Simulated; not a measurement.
# C on Ni(111): change of the work function, part 2 of 4

Aim: the work function of Ni(111) at several coverages of C (fcc site), and the dipole that each adsorbate carries.

Plane-wave DFT, PBE, built-in PAW.

So far, work function, upper face (eV): step 2 (the clean slab) 5.07.

**3. The covered slab, k-mesh 4×4×1, coverage 0.111 ML**

System of this step: Ni36C (C/Ni(111)). The cell holds 37 atoms: 36 Ni and 1 C. Cell: a = 7.467 Å, b = 7.467 Å, c = 25.539 Å, α = 90.0°, β = 90.0°, γ = 60.0°. Vacuum lies along c.

The clean slab as it ended is repeated in the plane and the adsorbate is set on one face; the cell's size fixes the coverage, and the k-mesh shrinks with it to keep the sampling density about even. Adsorbate and upper layers relax, since the dipole depends on the height.

Contents of input.yaml:

```yaml
crystal:
  lattice:
    - [7.4670476093, 0.0, 0.0]
    - [3.7335238046, 6.4666529209, 0.0]
    - [0.0, 0.0, 25.5389517795]
  atoms:
    - { symbol: Ni, position: [0.0, 0.0, 0.3524028738], spin: 0.7 }
    - { symbol: Ni, position: [0.1111111111, 0.1111111111, 0.4319782989], spin: 0.72 }
    - { symbol: Ni, position: [0.2222222222, 0.2222222222, 0.5112890844], spin: 0.72 }
    - { symbol: Ni, position: [0.0, 0.0, 0.5898036209], spin: 0.7 }
    - { symbol: Ni, position: [0.0, 0.3333333333, 0.3524028738], spin: 0.7 }
    - { symbol: Ni, position: [0.1111111111, 0.4444444444, 0.4319782989], spin: 0.72 }
    - { symbol: Ni, position: [0.2222222222, 0.5555555556, 0.5112890844], spin: 0.72 }
    - { symbol: Ni, position: [0.0, 0.3333333333, 0.5898036209], spin: 0.7 }
    - { symbol: Ni, position: [0.0, 0.6666666667, 0.3524028738], spin: 0.7 }
    - { symbol: Ni, position: [0.1111111111, 0.7777777778, 0.4319782989], spin: 0.72 }
    - { symbol: Ni, position: [0.2222222222, 0.8888888889, 0.5112890844], spin: 0.72 }
    - { symbol: Ni, position: [0.0, 0.6666666667, 0.5898036209], spin: 0.7 }
    - { symbol: Ni, position: [0.3333333333, 0.0, 0.3524028738], spin: 0.7 }
    - { symbol: Ni, position: [0.4444444444, 0.1111111111, 0.4319782989], spin: 0.72 }
    - { symbol: Ni, position: [0.5555555556, 0.2222222222, 0.5112890844], spin: 0.72 }
    - { symbol: Ni, position: [0.3333333333, 0.0, 0.5898036209], spin: 0.7 }
    - { symbol: Ni, position: [0.3333333333, 0.3333333333, 0.3524028738], spin: 0.7 }
    - { symbol: Ni, position: [0.4444444444, 0.4444444444, 0.4319782989], spin: 0.72 }
    - { symbol: Ni, position: [0.5555555556, 0.5555555556, 0.5112890844], spin: 0.72 }
    - { symbol: Ni, position: [0.3333333333, 0.3333333333, 0.5898036209], spin: 0.7 }
    - { symbol: Ni, position: [0.3333333333, 0.6666666667, 0.3524028738], spin: 0.7 }
    - { symbol: Ni, position: [0.4444444444, 0.7777777778, 0.4319782989], spin: 0.72 }
    - { symbol: Ni, position: [0.5555555556, 0.8888888889, 0.5112890844], spin: 0.72 }
    - { symbol: Ni, position: [0.3333333333, 0.6666666667, 0.5898036209], spin: 0.7 }
    - { symbol: Ni, position: [0.6666666667, 0.0, 0.3524028738], spin: 0.7 }
    - { symbol: Ni, position: [0.7777777778, 0.1111111111, 0.4319782989], spin: 0.72 }
    - { symbol: Ni, position: [0.8888888889, 0.2222222222, 0.5112890844], spin: 0.72 }
    - { symbol: Ni, position: [0.6666666667, 0.0, 0.5898036209], spin: 0.7 }
    - { symbol: Ni, position: [0.6666666667, 0.3333333333, 0.3524028738], spin: 0.7 }
    - { symbol: Ni, position: [0.7777777778, 0.4444444444, 0.4319782989], spin: 0.72 }
    - { symbol: Ni, position: [0.8888888889, 0.5555555556, 0.5112890844], spin: 0.72 }
    - { symbol: Ni, position: [0.6666666667, 0.3333333333, 0.5898036209], spin: 0.7 }
    - { symbol: Ni, position: [0.6666666667, 0.6666666667, 0.3524028738], spin: 0.7 }
    - { symbol: Ni, position: [0.7777777778, 0.7777777778, 0.4319782989], spin: 0.72 }
    - { symbol: Ni, position: [0.8888888889, 0.8888888889, 0.5112890844], spin: 0.72 }
    - { symbol: Ni, position: [0.6666666667, 0.6666666667, 0.5898036209], spin: 0.7 }
    - { symbol: C, position: [0.1111111111, 0.1111111111, 0.6475971262] }
magnetization:
  spin_polarized: true
kpoints:
  mp_grid: { grid: [4, 4, 1] }
hamiltonian:
  xc: pbe
scf:
  occupations: { method: fermi_dirac, width: 0.1 }
  convergence: { dr2_threshold: 1.0e-08 }
efield:
  axis: 3
  dipole_correction: true
  ramp_position: 0.97
  ramp_width: 0.06
relax:
  f_tol: 0.02
  max_steps: 60
  constraints:
    - { sites: [0, 1, 4, 5, 8, 9, 12, 13, 16, 17, 20, 21, 24, 25, 28, 29, 32, 33] }
output:
  write_potential: true
  write_density: true
  volumetric_format: npy
```

Launch:

```console
$ dft run input.yaml --threads 4 --pin off --max-ram 16384MiB --backend cpu --events-out ev --progress --plain --runs-dir out
```

Numbers of over 12 decimals in the logs are rounded to 6 here.

The log of the run:

```text
[...]
Crystal: 37 atoms, lattice volume = 1233.194 Å³
Basis set: ecut = 420 eV, 24145 PW (Γ), exchange–correlation on 100×100×360 points (8 copies of the dense FFT grid, shifted against one another)
Bands: 407, of which v1, the nominal top of the filled ones, is band 326 counted from 1 (325 counted from 0)
Symmetry: 6 space group operations
k-points: 4 of 16 (time reversal used)
[...]
Starting moments: Σ|m| = 25.56 μB on 36 of 37 sites
[...]
SCF iter   1: F=—  HF=-210434.759472 eV  |F-HF|=—  |Δ(HF+E_count)|=         —  Δρ=2.92e-2 (↑1.21e-2 ↓2.92e-2)  dr2=2.28e1  dr2_m=2.32e0  M=26.811 μB ∫|m|=28.284 μB  β_m=1.00  ethr=3.10e-3  p=-0.000 e·Å  D=-5.71e-7 V/Å  ΔV_dip=0.00 eV  dr2_dipole=2.74e-1  V_vac-E_F(+/−)=7.27/7.27 eV  ⟨swp⟩=8.2  Hψ=15413  notcnv=0  defer=334
[...]
SCF iter  20: F=-210467.835258 eV  HF=-210467.835258 eV  |F-HF|=3.32e-9  |Δ(HF+E_count)|=   4.95e-9  Δρ=2.98e-7 (↑1.61e-7 ↓2.98e-7)  dr2=3.92e-9  dr2_m=2.46e-10  M=22.412 μB ∫|m|=26.060 μB  ethr=1.00e-12  p=-0.125 e·Å  D=-1.83e-2 V/Å  ΔV_dip=0.47 eV  dr2_dipole=7.36e-10  V_vac-E_F(+/−)=5.55/5.08 eV  ⟨swp⟩=6.4  Hψ=20410  notcnv=0
SCF 1 converged in 20 iterations: F = -210467.835258 eV  dr2 = 3.92e-9
[...]
relax step   1: F+E_penalty+E_count = -210467.83525832 eV  Δ(F+E_penalty+E_count) = +0.000e0 eV  max|allowed force component| = 4.307e0 eV/Å  Δτ_max = 0.0000 Å  (20 SCF iters, accepted)
[...]
SCF iter  13: F=-210468.490835 eV  HF=-210468.490835 eV  |F-HF|=8.73e-10  |Δ(HF+E_count)|=   1.74e-8  Δρ=5.60e-7 (↑2.44e-7 ↓5.60e-7)  dr2=6.07e-9  dr2_m=7.24e-10  M=22.261 μB ∫|m|=25.792 μB  ethr=1.00e-12  p=-0.107 e·Å  D=-1.57e-2 V/Å  ΔV_dip=0.40 eV  dr2_dipole=3.93e-10  V_vac-E_F(+/−)=5.48/5.08 eV  ⟨swp⟩=5.8  Hψ=20094  notcnv=0
SCF 2 converged in 13 iterations: F = -210468.490835 eV  dr2 = 6.07e-9
[...]
relax step   2: F+E_penalty+E_count = -210468.49083486 eV  Δ(F+E_penalty+E_count) = -6.556e-1 eV  max|allowed force component| = 3.418e0 eV/Å  Δτ_max = 0.1447 Å  (13 SCF iters, accepted)
SCF iter   1: F=—  HF=-210468.896997 eV  |F-HF|=—  |Δ(HF+E_count)|=         —  Δρ=7.59e-3 (↑6.87e-3 ↓7.59e-3)  dr2=1.21e0  dr2_m=2.99e-1  M=22.212 μB ∫|m|=25.702 μB  β_m=1.00  ethr=7.47e-4  p=-0.107 e·Å  D=-1.57e-2 V/Å  ΔV_dip=0.40 eV  dr2_dipole=8.34e-2  V_vac-E_F(+/−)=5.49/5.09 eV  ⟨swp⟩=5.6  Hψ=10125  notcnv=0  defer=378
[...]
SCF iter  15: F=-210468.830363 eV  HF=-210468.830363 eV  |F-HF|=2.10e-9  |Δ(HF+E_count)|=   3.85e-8  Δρ=5.75e-7 (↑3.30e-7 ↓5.75e-7)  dr2=5.26e-9  dr2_m=7.68e-10  M=22.055 μB ∫|m|=25.518 μB  ethr=1.00e-12  p=-0.105 e·Å  D=-1.54e-2 V/Å  ΔV_dip=0.39 eV  dr2_dipole=1.39e-10  V_vac-E_F(+/−)=5.47/5.08 eV  ⟨swp⟩=5.9  Hψ=21381  notcnv=0
SCF 3 converged in 15 iterations: F = -210468.830363 eV  dr2 = 5.26e-9
relax step   3: F+E_penalty+E_count = -210468.83036291 eV  Δ(F+E_penalty+E_count) = -3.395e-1 eV  max|allowed force component| = 2.193e0 eV/Å  Δτ_max = 0.2000 Å  (15 SCF iters, accepted)
[...]
relax step   4: F+E_penalty+E_count = -210469.01283643 eV  Δ(F+E_penalty+E_count) = -1.825e-1 eV  max|allowed force component| = 1.197e0 eV/Å  Δτ_max = 0.1947 Å  (15 SCF iters, accepted)
[...]
relax step   5: F+E_penalty+E_count = -210469.12601833 eV  Δ(F+E_penalty+E_count) = -1.132e-1 eV  max|allowed force component| = 1.169e-1 eV/Å  Δτ_max = 0.0771 Å  (16 SCF iters, accepted)
[...]
relax step   6: F+E_penalty+E_count = -210469.12903258 eV  Δ(F+E_penalty+E_count) = -3.014e-3 eV  max|allowed force component| = 7.567e-2 eV/Å  Δτ_max = 0.0215 Å  (13 SCF iters, accepted)
SCF iter   1: F=—  HF=-210469.130175 eV  |F-HF|=—  |Δ(HF+E_count)|=         —  Δρ=3.15e-4 (↑2.85e-4 ↓3.15e-4)  dr2=1.32e-3  dr2_m=4.40e-4  M=21.968 μB ∫|m|=25.354 μB  β_m=1.00  ethr=4.02e-6  p=-0.070 e·Å  D=-1.02e-2 V/Å  ΔV_dip=0.26 eV  dr2_dipole=3.29e-5  V_vac-E_F(+/−)=5.34/5.08 eV  ⟨swp⟩=3.1  Hψ=6176  notcnv=0  defer=378
[...]
SCF iter  12: F=-210469.129774 eV  HF=-210469.129774 eV  |F-HF|=5.15e-9  |Δ(HF+E_count)|=   5.68e-9  Δρ=3.98e-7 (↑1.59e-7 ↓3.98e-7)  dr2=4.79e-9  dr2_m=2.18e-10  M=21.969 μB ∫|m|=25.354 μB  ethr=1.00e-12  p=-0.069 e·Å  D=-1.01e-2 V/Å  ΔV_dip=0.26 eV  dr2_dipole=7.53e-10  V_vac-E_F(+/−)=5.34/5.08 eV  ⟨swp⟩=6.5  Hψ=18645  notcnv=0
SCF 7 converged in 12 iterations: F = -210469.129774 eV  dr2 = 4.79e-9
relax step   7: F+E_penalty+E_count = -210469.12977402 eV  Δ(F+E_penalty+E_count) = -7.414e-4 eV  max|allowed force component| = 1.126e-3 eV/Å  Δτ_max = 0.0126 Å  (12 SCF iters, accepted)
NSCF: frozen V_eff on 4 k-points
[...]
SCF converged after 12 iterations
Magnetization: 21.9689 μB (336.9844 up, 315.0156 down)
Absolute magnetization: 25.3797 μB (∫|ρ↑−ρ↓|, with the PAW one-centre terms)
[...]
Per-site moments (μB) at R_I (Å): [(0.699884, 1.026719), (0.716446, 1.022808), (0.685200, 1.022808), (0.186684, 0.726842), (0.699884, 1.026719), (0.712777, 1.023042), (0.700470, 1.013155), (0.186684, 0.726842), (0.710358, 1.026719), (0.712777, 1.023042), (0.685200, 1.022808), (0.640284, 1.012173), (0.699884, 1.026719), (0.712777, 1.023042), (0.700470, 1.013155), (0.186684, 0.726842), (0.695097, 1.026719), (0.710130,  [...]
Free energy (F): -210469.129774 eV
[...]
Internal energy: -210467.042080 eV  (E = F + TS)
E sigma→0 (E₀):  -210468.085927 eV
Entropy (-TS):   -2.087695 eV (-56.424 meV/atom)
Fermi energy:    2.343706 eV
Dipole field:    D = -0.010069 V/Å  (p = -0.068621 e·Å, saw-weighted, corrected)
Work function:   Φ+ = 5.3382 eV   Φ− = 5.0810 eV
[...]
--- Forces (eV/Å), atoms counted from 1 ---
  atom   1  Ni     0.01047745     0.00604916     0.14698275
  atom   2  Ni    -0.00000000    -0.00000000    -0.10037085
  atom   3  Ni    -0.00011068    -0.00006390     0.00026180
  atom   4  Ni     0.00056946     0.00032878    -0.00060780
  atom   5  Ni     0.00000000    -0.01209832     0.14698275
  atom   6  Ni    -0.01221957     0.00945797    -0.14149050
  atom   7  Ni    -0.00005630     0.00003250     0.00035095
  atom   8  Ni     0.00000000    -0.00065756    -0.00060780
  atom   9  Ni     0.00911924    -0.00526500     0.16131144
  atom  10  Ni    -0.01430063     0.00585347    -0.14149050
  atom  11  Ni    -0.00000000     0.00012781     0.00026180
  atom  12  Ni     0.00066048    -0.00038133    -0.00112639
  atom  13  Ni    -0.01047745     0.00604916     0.14698275
  atom  14  Ni     0.00208106    -0.01531144    -0.14149050
  atom  15  Ni     0.00000000    -0.00006501     0.00035095
  atom  16  Ni    -0.00056946     0.00032878    -0.00060780
  atom  17  Ni     0.00053543     0.00030913     0.13680396
  atom  18  Ni    -0.00000000     0.00000000    -0.15061964
  atom  19  Ni     0.00005630     0.00003250     0.00035095
  atom  20  Ni     0.00027517     0.00015887    -0.00032717
  atom  21  Ni     0.00000000    -0.00061827     0.13680396
  atom  22  Ni     0.01430063     0.00585347    -0.14149050
  atom  23  Ni     0.00034674    -0.00020019     0.00047364
  atom  24  Ni     0.00000000    -0.00031773    -0.00032717
  atom  25  Ni    -0.00000000     0.01052999     0.16131144
  atom  26  Ni    -0.00208106    -0.01531144    -0.14149050
  atom  27  Ni     0.00011068    -0.00006390     0.00026180
  atom  28  Ni    -0.00000000     0.00076266    -0.00112639
  atom  29  Ni    -0.00053543     0.00030913     0.13680396
  atom  30  Ni     0.01221957     0.00945797    -0.14149050
  atom  31  Ni    -0.00000000     0.00040038     0.00047364
  atom  32  Ni    -0.00027517     0.00015887    -0.00032717
  atom  33  Ni    -0.00911924    -0.00526500     0.16131144
  atom  34  Ni    -0.00000000     0.00000000    -0.23258154
  atom  35  Ni    -0.00034674    -0.00020019     0.00047364
  atom  36  Ni    -0.00066048    -0.00038133    -0.00112639
  atom  37  C      0.00000000     0.00000000     0.00018439
  max |Σ_I F_I| component: 3.89e-5 eV/Å
--- Band table (eV; the first three rows and the last of 8) ---
  k-point 0 ↑: bands = [... 322 lower, 1.5795, 1.5851, 1.5925, 1.6013, 1.6013, 1.6083, 1.6083, 1.6274, ... 77 higher]
  k-point 1 ↑: bands = [... 322 lower, 1.6738, 1.6890, 1.7054, 1.7135, 1.7357, 1.7359, 1.7368, 1.7569, ... 77 higher]
  k-point 2 ↑: bands = [... 322 lower, 1.7276, 1.7369, 1.7401, 1.7418, 1.7595, 1.8032, 1.8043, 1.8182, ... 77 higher]
  k-point 3 ↓: bands = [... 322 lower, 2.4903, 2.4985, 2.5248, 2.5541, 2.5636, 2.5843, 2.6106, 2.6335, ... 77 higher]
--- Relaxed structure (7 steps of the walk, 7 accepted, 0 SCFs on fresh bases) ---
  F+E_penalty+E_count = -210469.12977402 eV   max|allowed force component| = 1.126e-3 eV/Å
  atoms:
    - { symbol: Ni, position: [1.1111113280699715e-11, 1.111111328069972e-11, 0.352403] }
    - { symbol: Ni, position: [0.111111, 0.111111, 0.4319782989] }
    - { symbol: Ni, position: [0.221988, 0.221988, 0.511183] }
    - { symbol: Ni, position: [-0.00337471, -0.00337471, 0.593780] }
    - { symbol: Ni, position: [1.1111056519297335e-11, 0.333333, 0.352403] }
    - { symbol: Ni, position: [0.111111, 0.444444, 0.4319782989] }
    - { symbol: Ni, position: [0.221554, 0.555889, 0.511186] }
    - { symbol: Ni, position: [-0.00337471, 0.340083, 0.593780] }
    - { symbol: Ni, position: [-2.2222279572048365e-11, 0.666667, 0.352403] }
    - { symbol: Ni, position: [0.111111, 0.777778, 0.4319782989] }
    - { symbol: Ni, position: [0.221988, 0.889358, 0.511183] }
    - { symbol: Ni, position: [-0.000241716, 0.666788, 0.589485] }
    - { symbol: Ni, position: [0.333333, 1.1111113280699718e-11, 0.352403] }
    - { symbol: Ni, position: [0.444444, 0.111111, 0.4319782989] }
    - { symbol: Ni, position: [0.555889, 0.221554, 0.511186] }
    - { symbol: Ni, position: [0.340083, -0.00337471, 0.593780] }
    - { symbol: Ni, position: [0.333333, 0.333333, 0.352403] }
    - { symbol: Ni, position: [0.444444, 0.444444, 0.4319782989] }
    - { symbol: Ni, position: [0.555889, 0.555889, 0.511186] }
    - { symbol: Ni, position: [0.335641, 0.335641, 0.589529] }
    - { symbol: Ni, position: [0.333333, 0.666667, 0.352403] }
    - { symbol: Ni, position: [0.444444, 0.777778, 0.4319782989] }
    - { symbol: Ni, position: [0.554915, 0.889209, 0.511351] }
    - { symbol: Ni, position: [0.335641, 0.662051, 0.589529] }
    - { symbol: Ni, position: [0.666667, -2.22222043069289e-11, 0.352403] }
    - { symbol: Ni, position: [0.777778, 0.111111, 0.4319782989] }
    - { symbol: Ni, position: [0.889358, 0.221988, 0.511183] }
    - { symbol: Ni, position: [0.666788, -0.000241716, 0.589485] }
    - { symbol: Ni, position: [0.666667, 0.333333, 0.352403] }
    - { symbol: Ni, position: [0.777778, 0.444444, 0.4319782989] }
    - { symbol: Ni, position: [0.889209, 0.554915, 0.511351] }
    - { symbol: Ni, position: [0.662051, 0.335641, 0.589529] }
    - { symbol: Ni, position: [0.666667, 0.666667, 0.352403] }
    - { symbol: Ni, position: [0.777778, 0.777778, 0.4319782989] }
    - { symbol: Ni, position: [0.889209, 0.889209, 0.511351] }
    - { symbol: Ni, position: [0.666788, 0.666788, 0.589485] }
    - { symbol: C, position: [0.111111, 0.111111, 0.631181] }
```

Run time: 36 min. Hardware: 4 threads of Arm Neoverse V1, shared host; peak memory 9.7 GiB.

Step by step:

```
step  energy less that of the first step (eV)  largest force component (eV/Å)
   1                                   0.0000                          4.3073
   2                                  -0.6556                          3.4181
   3                                  -0.9951                          2.1934
   4                                  -1.1776                          1.1966
   5                                  -1.2908                          0.1169
   6                                  -1.2938                          0.0757
   7                                  -1.2945                          0.0011
```

Forces are held to the 6 operations that the run works with; a distortion that breaks them can't arise in this run.

The atoms that moved most (Å):

```
atom      dx      dy      dz  length
 C37   0.000   0.000  -0.419   0.419
Ni16   0.038  -0.022   0.102   0.111
 Ni4  -0.038  -0.022   0.102   0.111
 Ni8   0.000   0.044   0.102   0.111
Ni24   0.000  -0.030  -0.007   0.031
Ni32  -0.026   0.015  -0.007   0.031
Ni20   0.026   0.015  -0.007   0.031
Ni28   0.000  -0.002  -0.008   0.008
```

The relaxed structure:

```xyz
37
Lattice="7.4670 0.0000 0.0000 3.7335 6.4667 0.0000 0.0000 0.0000 25.5390" Properties=species:S:1:pos:R:3
Ni    0.0000    0.0000    9.0000
Ni    1.2445    0.7185   11.0323
Ni    2.4864    1.4355   13.0551
Ni   -0.0378   -0.0218   15.1645
Ni    1.2445    2.1556    9.0000
Ni    2.4890    2.8741   11.0323
Ni    3.7298    3.5947   13.0551
Ni    1.2445    2.1992   15.1645
Ni    2.4890    4.3111    9.0000
Ni    3.7335    5.0296   11.0323
Ni    4.9780    5.7512   13.0551
Ni    2.4877    4.3119   15.0548
Ni    2.4890    0.0000    9.0000
Ni    3.7335    0.7185   11.0323
Ni    4.9780    1.4327   13.0551
Ni    2.5268   -0.0218   15.1645
Ni    3.7335    2.1556    9.0000
Ni    4.9780    2.8741   11.0323
Ni    6.2263    3.5947   13.0551
Ni    3.7594    2.1705   15.0559
Ni    4.9780    4.3111    9.0000
Ni    6.2225    5.0296   11.0323
Ni    7.4635    5.7502   13.0594
Ni    4.9780    4.2813   15.0559
Ni    4.9780    0.0000    9.0000
Ni    6.2225    0.7185   11.0323
Ni    7.4697    1.4355   13.0551
Ni    4.9780   -0.0016   15.0548
Ni    6.2225    2.1556    9.0000
Ni    7.4670    2.8741   11.0323
Ni    8.7116    3.5884   13.0594
Ni    6.1967    2.1705   15.0559
Ni    7.4670    4.3111    9.0000
Ni    8.7116    5.0296   11.0323
Ni    9.9597    5.7502   13.0594
Ni    7.4684    4.3119   15.0548
C     1.2445    0.7185   16.1197
```

This step gave:

```
energy at zero smearing        : -210468.0859 eV
total moment                   : 21.97 μB
work function, upper face      : 5.338 eV
work function, lower face      : 5.081 eV
dipole along the normal        : -0.06862 e·Å
step between the vacuum levels : 0.2571 eV
```

Running mean over 2.032 Å of the planar mean; the ramp of the sawtooth is left out. Electron's electrostatic potential energy less the Fermi level against z:

```
z (Å)  electron's electrostatic potential energy less the Fermi level (eV)
    3                                                                 5.08
    4                                                                 5.08
    5                                                                 5.08
    6                                                                 5.03
    7                                                                 4.39
    8                                                                -3.18
    9                                                                -10.0
   10                                                                -10.3
   11                                                                -10.4
   12                                                                -10.5
   13                                                                -10.4
   14                                                                -10.3
   15                                                                -10.4
   16                                                                -5.03
   17                                                                 3.85
   18                                                                 5.24
   19                                                                 5.33
   20                                                                 5.34
   21                                                                 5.34
   22                                                                 5.34
```

Site moment by element, in μB:

```
element  atoms    mean  spread (r.m.s.)   least  largest
     Ni     36   0.650            0.141   0.187    0.716
      C      1  -0.022            0.000  -0.022   -0.022
```

The atoms farthest from the mean of their element:

```
atom          x, y, z (Å)  site moment (μB)
 Ni4  -0.04, -0.02, 15.16             0.187
Ni16   2.53, -0.02, 15.16             0.187
 Ni8    1.24, 2.20, 15.16             0.187
 Ni2    1.24, 0.72, 11.03             0.716
Ni14    3.73, 0.72, 11.03             0.713
Ni10    3.73, 5.03, 11.03             0.713
 Ni6    2.49, 2.87, 11.03             0.713
Ni30    7.47, 2.87, 11.03             0.713
```

The relaxation took 7 steps and lowered the energy by 1.3 eV; the largest force on the free atoms ends at 0.0011 eV/Å.

The covered face has 5.34 eV, +0.27 eV against the clean one; the bare back face has moved by -0.00 eV, a measure of how thin the slab is.

[end of part 2 of 4]

[Logs are printed without paths, hosts, clocks, repeated set-up lines and the standing remarks that a program may print on its own settings, such as how far it seeks lower states.]

[Hosts, paths, dates, database ids (printed as entryN), source tags and the programs' standing remarks are cut or masked in the printed files.]

[Maps of the electrostatic potential energy from the program leave out the sawtooth potential of an applied field or a dipole correction, so their vacuum need not be flat; planar profiles and work functions include it.]
